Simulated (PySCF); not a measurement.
```xyz
3

Al    -0.0001     0.5466     0.0000
H     -1.3658    -0.2735     0.0000
H      1.3658    -0.2732     0.0000
```

Charge 0, multiplicity 2.

**Question.** Give the Mulliken and meta-Löwdin atomic charges from CAM-B3LYP-D3(BJ)/def2-TZVP (PySCF 2.14.0).

**Answer.** 
```csv
atom,Mulliken (e),meta-Löwdin (e)
Al1,0.21,0.28
H2,-0.10,-0.14
H3,-0.10,-0.14
```
